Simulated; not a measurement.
## W(110) / 1 layer Ta(110) / W(110): resistance against film thickness

Aim: what a thin film of another metal adds to the resistance, first W(110) / 1 layer Ta(110) / W(110).

Method: plane-wave DFT, PBE, PAW files; ballistic transport by layer matching (Landauer), zero bias; PAW set soft_1.

This is a report of a sequence of runs, with most program output left out.

### 1. Set-up

The cell holds 10 atoms: 9 W and 1 Ta. Cell: a = 2.741 Å, b = 2.741 Å, c = 22.684 Å, α = 90.0°, β = 90.0°, γ = 109.5°. It derives from W and Ta. Regions: lead, 9 atoms (9 W); films, 1 atom (1 Ta). The structure is stacked along c, and the current runs across the ab planes.

### 2. With 1 layer

The film is laid into the lead at the lead's in-plane lattice, and the cell closes on the lead's own image. The mesh across the current, 28×28, is finer than the density's, because channels open and close sharply across the zone. Energies from -1 to 1 eV in steps of 0.036 eV cover the slope of the Fermi function at 300 K, so the program can form a conductance.

input.yaml reads:

```yaml
crystal:
  lattice:
    - [1.5824, -2.2378515411, 0.0]
    - [1.5824, 2.2378515411, 0.0]
    - [0.0, 0.0, 22.6836536326]
  atoms:
    - { symbol: W, position: [0.0, 0.0, 0.049327405] }
    - { symbol: W, position: [0.5, 0.5, 0.1479822151] }
    - { symbol: W, position: [0.0, 0.0, 0.2466370252] }
    - { symbol: W, position: [0.5, 0.5, 0.3452918353] }
    - { symbol: Ta, position: [0.0, 0.0, 0.450672595] }
    - { symbol: W, position: [0.5, 0.5, 0.5560533546] }
    - { symbol: W, position: [0.0, 0.0, 0.6547081647] }
    - { symbol: W, position: [0.5, 0.5, 0.7533629748] }
    - { symbol: W, position: [0.0, 0.0, 0.8520177849] }
    - { symbol: W, position: [0.5, 0.5, 0.950672595] }
kpoints:
  mp_grid: { grid: [14, 14, 2] }
hamiltonian:
  xc: pbe
  pseudopotentials: { kind: paw, paw: { folder: soft_1 } }
scf:
  occupations: { method: fermi_dirac, width: 0.1 }
output:
  transmission: { leads: [[0, 1]], kmesh: [28, 28], e_range: [-1.0, 1.0], de: 0.036 }
  write_potential: true
  write_density: true
  volumetric_format: npy
  elf: true
```

Launch:

```bash
dft run input.yaml --threads 4 --pin off --max-ram 15360MiB --backend cpu --events-out ev --progress --plain --runs-dir out
```

Wall time 3.6 min (4 threads of Arm Neoverse V1, shared host); peak memory 1.3 GiB; 13 min of CPU time.

This step gave:

```yaml
free_energy: -103406.7401 eV
energy_at_zero_smearing: -103406.6702 eV
fermi_energy: 21.95 eV
cell_area: 7.082 Å²
step_of_the_lead_s_potential: 3.8 meV
ballistic_conductance_of_the_lead: 9.17e14 S/m²
estimated_errors_of_the_lead_s_conductance: 0, 8.4, 0.1 % (band edges, k-mesh, distance from neutral)
lead_conductance_per_cell: 0.8383 G₀
conductance_of_the_junction: 5.47e14 S/m²
junction_conductance_per_cell: 0.4998 G₀
estimated_errors_of_the_junction_s_conductance: 0.1, 0, 8.5, 1, 0 % (energy step, band edges, k-mesh, leads' steps, distance from neutral)
area_resistance_that_the_stack_adds_contact_term_taken_off_spin_by_spin: 0.7384 fΩ m²
```

Per spin. The transmission, zone mean by energy, zero at the Fermi level:

energy (eV), transmission, zone mean and a bar from the least value:
```
   -1.000      0.644 ##############
   -0.892      0.631 #############
   -0.820      0.617 ############
   -0.712      0.559 #######
   -0.640      0.549 ######
   -0.532      0.542 ######
   -0.424      0.536 #####
   -0.352      0.515 ###
   -0.244      0.475 
   -0.136      0.491 #
   -0.064      0.496 ##
    0.008      0.501 ##
    0.044      0.502 ##
    0.116      0.510 ###
    0.224      0.513 ###
    0.332      0.537 #####
    0.404      0.568 ########
    0.512      0.605 ###########
    0.620      0.656 ###############
    0.692      0.685 #################
    0.800      0.747 #######################
    0.872      0.780 #########################
    0.980      0.836 ##############################
```

Per spin. The open channels, zone mean, lead by energy, zero at the Fermi level:

| energy (eV) | open channels, zone mean, lead |
| --- | --- |
| -1.000 | 0.857 |
| -0.964 | 0.860 |
| -0.892 | 0.870 |
| -0.856 | 0.875 |
| -0.784 | 0.844 |
| -0.748 | 0.811 |
| -0.676 | 0.760 |
| -0.640 | 0.763 |
| -0.568 | 0.75 |
| -0.532 | 0.788 |
| -0.460 | 0.798 |
| -0.424 | 0.788 |
| -0.352 | 0.75 |
| -0.316 | 0.747 |
| -0.244 | 0.704 |
| -0.208 | 0.689 |
| -0.136 | 0.763 |
| -0.100 | 0.788 |
| -0.028 | 0.806 |
| 0.008 | 0.837 |
| 0.080 | 0.903 |
| 0.116 | 0.941 |
| 0.188 | 1.04 |
| 0.224 | 1.05 |
| 0.296 | 1.07 |
| 0.332 | 1.08 |
| 0.404 | 1.17 |
| 0.440 | 1.19 |
| 0.512 | 1.30 |
| 0.548 | 1.33 |
| 0.620 | 1.35 |
| 0.656 | 1.34 |
| 0.728 | 1.36 |
| 0.764 | 1.37 |
| 0.836 | 1.44 |
| 0.872 | 1.46 |
| 0.944 | 1.56 |
| 0.980 | 1.58 |

Transmission over k1 and k2. At 0.0080 eV from the Fermi level.

Ten even steps from '_' (0.00) to '@' (1.85), each cell a mean:
```
@@%%##++++++++____________**%%@@##__________++++++++##@@
##**======++++______________--==--__________++++++++++##
++++++======++______________________________++++++++++++
++++++======++==..__________________..::..__==++++++++++
----------++**++**::________________--++==..__----------
__________--++%%@@##::____________..==++==::--__________
____________::**@@%%**..__________..==++++====::________
________________==**==::__--========++==----::..________
..________________....::::--++++==++==..____________..::
**==________________::::--++**##**====______________**%%
@@@@==______________==--********##====______________**@@
%%@@##______________====####**++----::________________**
..==--____________..==++==**++==..::....________________
____________::------++++++====--..::--++--______________
__________::==++++++==....________..**%%%%==..__________
__________..==--==++==..____________--%%@@@@++::________
::::::::::::__..==++--________________--##++**++::::::::
++++++++++++--__::--..__________________::++**====++++++
++++++++++++++______________________________++======++++
****++++++++++__________..::::______________++++======**
@@@@##++++++++__________**@@%%==____________++++++++**%%
@@@@%%++++++++__________--@@@@@@::__________++++++++%%@@
```
Columns: k1 (b1) from -0.5 to 0.464; rows upwards: k2 (b2) from -0.5 to 0.464.

Open channels over k1 and k2. At 0.0080 eV from the Fermi level.

Ten even steps from '_' (0.00) to '@' (3.71), each cell a mean:
```
++++==::::::++____________==++++++__________::::::::==++
====::::::::++______________------__________::::::::::==
::::::::::::--______________________________::::::::::::
::::::::::####====__________________::::::::::::::::::::
..------..####++++++..____________::::::::::::::........
::________++++++**++++::__________::::::::::::::________
..________..++++**@@####..........====::::::::::________
______________==++%%%%##::::::::::::==++::::::::________
..______________--****::::------::::::==......______....
++--______________::::::==++++++==::::::____________++++
++++==____________::::::++++++++++::::::____________++++
++++++____________::::::==++++++==::::::______________==
------______......--::::::======::::====::______________
__________..::::::++==::::::::::::**%%%%++--____________
__________::::::::--++==::::::::::####@@++++==__________
--________::::::::::::::__________--++++##++++++________
..........::::::::::::::____________::++++++****..::::::
::::::::::::::::::::::________________..++++%%%%::------
::::::::::::::______________________________----::::::::
----::::::::::__________......______________++::::::::--
++++==::::::::__________++++++--____________++::::::==++
@@++++::::::::__==______++++++++==______==__--::::::++++
```
Columns: k1 (b1) from -0.5 to 0.464; rows upwards: k2 (b2) from -0.5 to 0.464.

Valence density in the ca plane at fractional y = 0.000, with atoms of W and Ta within 0.2 Å of it. It is the smooth field of the valence electrons, not physical close to the nuclei.

Values in e/Å³, 5 rows by 16 columns, each cell a mean:
```
4.1 0.4 0.3 0.5 4.3 1.8 0.3 0.3 1.3 3.9 0.6 0.3 0.3 3.0 3.2 0.3
1.0 0.3 0.4 0.3 1.0 0.5 0.3 0.3 0.4 1.0 0.3 0.3 0.3 0.7 0.8 0.3
0.4 0.3 0.4 0.3 0.4 0.3 0.3 0.3 0.3 0.4 0.3 0.4 0.3 0.4 0.4 0.3
1.9 0.3 0.3 0.4 2.0 0.8 0.3 0.3 0.6 2.0 0.4 0.3 0.3 1.4 1.5 0.3
4.7 0.5 0.3 0.6 4.9 2.3 0.3 0.3 1.6 4.2 0.7 0.3 0.3 3.6 3.8 0.3
```
Columns run along c (16.0 Å, from fractional 0.05 to 0.75 of the cell), rows up along a (2.7 Å). Atoms in or near the plane, at fractional coordinates: W at (0.05, 0.00), W at (0.25, 0.00), Ta at (0.45, 0.00), W at (0.65, 0.00).

ELF in the ca plane at fractional y = 0.000, with atoms of W and Ta within 0.2 Å of it. It is the smooth field of the valence electrons, not physical close to the nuclei.

Values, 5 rows by 16 columns, each cell a mean:
```
0.56 0.35 0.37 0.35 0.57 0.43 0.40 0.41 0.42 0.61 0.34 0.39 0.38 0.50 0.52 0.37
0.37 0.40 0.35 0.39 0.38 0.33 0.39 0.41 0.31 0.41 0.35 0.38 0.41 0.33 0.34 0.41
0.34 0.46 0.37 0.45 0.33 0.41 0.40 0.43 0.39 0.30 0.44 0.40 0.43 0.37 0.36 0.44
0.48 0.37 0.35 0.36 0.49 0.34 0.39 0.40 0.31 0.57 0.31 0.37 0.40 0.39 0.41 0.39
0.47 0.37 0.40 0.37 0.47 0.47 0.41 0.43 0.46 0.47 0.38 0.42 0.38 0.49 0.49 0.38
```
Columns run along c (16.0 Å, from fractional 0.05 to 0.75 of the cell), rows up along a (2.7 Å). Atoms in or near the plane, at fractional coordinates: W at (0.05, 0.00), W at (0.25, 0.00), Ta at (0.45, 0.00), W at (0.65, 0.00).

Electrostatic potential energy in the ca plane at fractional y = 0.000, with atoms of W and Ta within 0.2 Å of it. With pseudopotentials it is smooth inside the atoms' cores, unlike the true potential.

Values in eV, 5 rows by 16 columns, each cell a mean:
```
-20  16  21  15 -21  -3  22  22   2 -23  12  22  20 -13 -15  20
  4  21  19  20   4  14  20  21  17   4  20  20  21   9   8  21
 16  22  18  22  16  20  20  20  21  16  22  19  21  18  18  21
 -7  19  20  19  -8   8  21  21  12  -8  18  20  21   0  -2  21
-22  15  22  13 -22  -6  22  22  -1 -25  10  22  20 -16 -18  19
```
Columns run along c (16.0 Å, from fractional 0.05 to 0.75 of the cell; values clipped at the 3rd and 97th percentile), rows up along a (2.7 Å). Atoms in or near the plane, at fractional coordinates: W at (0.05, 0.00), W at (0.25, 0.00), Ta at (0.45, 0.00), W at (0.65, 0.00).

The lead's potential steps by 3.8 meV from period to period, small in itself. The program estimates the junction's conductance to 8.5 % from the k-mesh, 0 % from the leads' distance from neutral and 1 % from their steps.

By hand: 1/G − 1/G_lead = 1/0.5468 − 1/0.9171 = 0.738 fΩ m² with G in 10¹⁵ S/m².

### 3. With 2 layers, film layers 2

The stack now holds 2 film layers; the k-mesh follows the cell, and the energies span -0.27 to 0.27 eV.

System of this step: W(110) / 2 layers Ta(110) / W(110). The cell holds 10 atoms: 8 W and 2 Ta. Cell: a = 2.741 Å, b = 2.741 Å, c = 22.989 Å, α = 90.0°, β = 90.0°, γ = 109.5°. It derives from W and Ta. Regions: lead, 8 atoms (8 W); films, 2 atoms (2 Ta). The structure is stacked along c, and the current runs across the ab planes.

input.yaml reads:

```yaml
crystal:
  lattice:
    - [1.5824, -2.2378515411, 0.0]
    - [1.5824, 2.2378515411, 0.0]
    - [0.0, 0.0, 22.9887918541]
  atoms:
    - { symbol: W, position: [0.0, 0.0, 0.0486726653] }
    - { symbol: W, position: [0.5, 0.5, 0.1460179958] }
    - { symbol: W, position: [0.0, 0.0, 0.2433633263] }
    - { symbol: W, position: [0.5, 0.5, 0.3407086568] }
    - { symbol: Ta, position: [0.0, 0.0, 0.444690661] }
    - { symbol: Ta, position: [0.5, 0.5, 0.555309339] }
    - { symbol: W, position: [0.0, 0.0, 0.6592913432] }
    - { symbol: W, position: [0.5, 0.5, 0.7566366737] }
    - { symbol: W, position: [0.0, 0.0, 0.8539820042] }
    - { symbol: W, position: [0.5, 0.5, 0.9513273347] }
kpoints:
  mp_grid: { grid: [14, 14, 2] }
hamiltonian:
  xc: pbe
  pseudopotentials: { kind: paw, paw: { folder: soft_1 } }
scf:
  occupations: { method: fermi_dirac, width: 0.1 }
output:
  transmission:
    leads: [[0, 1]]
    kmesh: [28, 28]
    e_range: [-0.27, 0.27]
    de: 0.036
  write_potential: true
  write_density: true
  volumetric_format: npy
```

It took 1.7 min on 4 threads; peak memory 1.3 GiB.

This step gave:

```
free energy                                                                : -102953.9816 eV
energy at zero smearing                                                    : -102953.8959 eV
Fermi energy                                                               : 21.49 eV
step of the lead's potential                                               : 25.9 meV
ballistic conductance of the lead                                          : 9.12e14 S/m²
estimated errors of the lead's conductance                                 : 0, 8.4, 0.6 % (band edges, k-mesh, distance from neutral)
lead conductance per cell                                                  : 0.8336 G₀
conductance of the junction                                                : 4.57e14 S/m²
junction conductance per cell                                              : 0.4175 G₀
estimated errors of the junction's conductance                             : 0, 0, 10.2, 7.8, 0 % (energy step, band edges, k-mesh, leads' steps, distance from neutral)
area resistance that the stack adds (contact term taken off, spin by spin) : 1.093 fΩ m²
```

Per spin. Table of transmission, zone mean by energy, zero at the Fermi level:

| energy (eV) | transmission, zone mean |
| --- | --- |
| -0.270 | 0.408 |
| -0.234 | 0.402 |
| -0.198 | 0.387 |
| -0.162 | 0.404 |
| -0.126 | 0.414 |
| -0.090 | 0.422 |
| -0.054 | 0.421 |
| -0.018 | 0.418 |
| 0.018 | 0.420 |
| 0.054 | 0.414 |
| 0.090 | 0.415 |
| 0.126 | 0.416 |
| 0.162 | 0.417 |
| 0.198 | 0.397 |
| 0.234 | 0.392 |
| 0.270 | 0.388 |

The conductance of the junction is 4.6e14 S/m², 16 % under the 5.5e14 S/m² of the last finished run, no more than the error estimates, leads' steps apart, of 8.5 and 10 % together.

### 4. With 3 layers, k-mesh 14×14×1, film layers 3

The stack now holds 3 film layers; the k-mesh follows the cell, and the energies span -0.27 to 0.27 eV.

System of this step: W(110) / 3 layers Ta(110) / W(110). The cell holds 12 atoms: 9 W and 3 Ta. Its edges and angles: a = 2.741 Å, b = 2.741 Å, c = 27.770 Å, α = 90.0°, β = 90.0°, γ = 109.5°. It derives from W and Ta. Regions: lead, 9 atoms (9 W); films, 3 atoms (3 Ta). The structure is stacked along c, and the current runs across the ab planes.

input.yaml, the sections that differ from step 3:

```yaml
crystal:
  lattice:
    - [1.5824, -2.2378515411, 0.0]
    - [1.5824, 2.2378515411, 0.0]
    - [0.0, 0.0, 27.7696331579]
  atoms:
    - { symbol: W, position: [0.0, 0.0, 0.0402931419] }
    - { symbol: W, position: [0.5, 0.5, 0.1208794258] }
    - { symbol: W, position: [0.0, 0.0, 0.2014657097] }
    - { symbol: W, position: [0.5, 0.5, 0.2820519936] }
    - { symbol: Ta, position: [0.0, 0.0, 0.3681323764] }
    - { symbol: Ta, position: [0.5, 0.5, 0.4597068581] }
    - { symbol: Ta, position: [0.0, 0.0, 0.5512813397] }
    - { symbol: W, position: [0.5, 0.5, 0.6373617225] }
    - { symbol: W, position: [0.0, 0.0, 0.7179480064] }
    - { symbol: W, position: [0.5, 0.5, 0.7985342903] }
    - { symbol: W, position: [0.0, 0.0, 0.8791205742] }
    - { symbol: W, position: [0.5, 0.5, 0.9597068581] }
kpoints:
  mp_grid: { grid: [14, 14, 1] }
# hamiltonian, scf, output: as in step 3
```

The job ended after 1.8 min (4 threads; peak memory 1.2 GiB).

Numbers from this step:

- free energy: -123273.0608 eV
- energy at zero smearing: -123272.9475 eV
- Fermi energy: 21.30 eV
- step of the lead's potential: 6.5 meV
- ballistic conductance of the lead: 9.10e14 S/m²
- estimated errors of the lead's conductance: 0, 8.4, 0.9 % (band edges, k-mesh, distance from neutral)
- lead conductance per cell: 0.8314 G₀
- conductance of the junction: 4.30e14 S/m²
- junction conductance per cell: 0.3934 G₀
- estimated errors of the junction's conductance: 0.1, 0, 11.1, 2.8, 0.5 % (energy step, band edges, k-mesh, leads' steps, distance from neutral)
- area resistance that the stack adds (contact term taken off, spin by spin): 1.224 fΩ m²

Per spin. The transmission, zone mean by energy, zero at the Fermi level:

| energy (eV) | transmission, zone mean |
| --- | --- |
| -0.270 | 0.391 |
| -0.234 | 0.373 |
| -0.198 | 0.366 |
| -0.162 | 0.364 |
| -0.126 | 0.376 |
| -0.090 | 0.380 |
| -0.054 | 0.378 |
| -0.018 | 0.388 |
| 0.018 | 0.400 |
| 0.054 | 0.406 |
| 0.090 | 0.412 |
| 0.126 | 0.406 |
| 0.162 | 0.397 |
| 0.198 | 0.387 |
| 0.234 | 0.375 |
| 0.270 | 0.371 |

The conductance of the junction is 4.3e14 S/m², 5.8 % under the 4.6e14 S/m² of the last finished run, within the error estimates, leads' steps apart, of 10 and 11 %.

### 5. With 4 layers, k-mesh 14×14×1, film layers 4

The stack now holds 4 film layers; the k-mesh follows the cell, and the energies span -0.27 to 0.27 eV.

System of this step: W(110) / 4 layers Ta(110) / W(110). The cell holds 12 atoms: 8 W and 4 Ta. Its edges and angles: a = 2.741 Å, b = 2.741 Å, c = 28.075 Å, α = 90.0°, β = 90.0°, γ = 109.5°. It derives from W and Ta. Regions: lead, 8 atoms (8 W); films, 4 atoms (4 Ta). The structure is stacked along c, and the current runs across the ab planes.

input.yaml, the sections that differ from step 4:

```yaml
crystal:
  lattice:
    - [1.5824, -2.2378515411, 0.0]
    - [1.5824, 2.2378515411, 0.0]
    - [0.0, 0.0, 28.0747713794]
  atoms:
    - { symbol: W, position: [0.0, 0.0, 0.0398552051] }
    - { symbol: W, position: [0.5, 0.5, 0.1195656152] }
    - { symbol: W, position: [0.0, 0.0, 0.1992760253] }
    - { symbol: W, position: [0.5, 0.5, 0.2789864355] }
    - { symbol: Ta, position: [0.0, 0.0, 0.3641312304] }
    - { symbol: Ta, position: [0.5, 0.5, 0.4547104101] }
    - { symbol: Ta, position: [0.0, 0.0, 0.5452895899] }
    - { symbol: Ta, position: [0.5, 0.5, 0.6358687696] }
    - { symbol: W, position: [0.0, 0.0, 0.7210135645] }
    - { symbol: W, position: [0.5, 0.5, 0.8007239747] }
    - { symbol: W, position: [0.0, 0.0, 0.8804343848] }
    - { symbol: W, position: [0.5, 0.5, 0.9601447949] }
# kpoints, hamiltonian, scf, output: as in step 4
```

Run time: 2 min. Hardware: 4 threads; peak memory 1.2 GiB.

This step gave:

- free energy: -122820.3050 eV
- energy at zero smearing: -122820.1790 eV
- Fermi energy: 20.96 eV
- step of the lead's potential: 24.6 meV
- estimated errors of the lead's conductance: 0, 8.4, 0.8 % (band edges, k-mesh, distance from neutral)
- lead conductance per cell: 0.8319 G₀
- conductance of the junction: 4.18e14 S/m²
- junction conductance per cell: 0.3817 G₀
- estimated errors of the junction's conductance: 0.2, 0.3, 10.4, 13.7, 0.1 % (energy step, band edges, k-mesh, leads' steps, distance from neutral)
- area resistance that the stack adds (contact term taken off, spin by spin): 1.296 fΩ m²

Per spin. Table of transmission, zone mean by energy, zero at the Fermi level:

| energy (eV) | transmission, zone mean |
| --- | --- |
| -0.270 | 0.359 |
| -0.234 | 0.356 |
| -0.198 | 0.362 |
| -0.162 | 0.364 |
| -0.126 | 0.374 |
| -0.090 | 0.389 |
| -0.054 | 0.387 |
| -0.018 | 0.382 |
| 0.018 | 0.377 |
| 0.054 | 0.381 |
| 0.090 | 0.376 |
| 0.126 | 0.378 |
| 0.162 | 0.388 |
| 0.198 | 0.363 |
| 0.234 | 0.370 |
| 0.270 | 0.373 |

The conductance of the junction is 4.2e14 S/m², 3.0 % under the 4.3e14 S/m² of the last finished run, within the error estimates, leads' steps apart, of 11 and 10 %. The estimate from the leads' steps, 14 %, is larger still.

(Part 1 of 3 ends here.)

[Logs are printed without paths, hosts, clocks, repeated set-up lines and the standing remarks that a program may print on its own settings, such as how far it seeks lower states.]

[Hosts, paths, dates, database ids (printed as entryN), source tags and the programs' standing remarks are cut or masked in the printed files.]
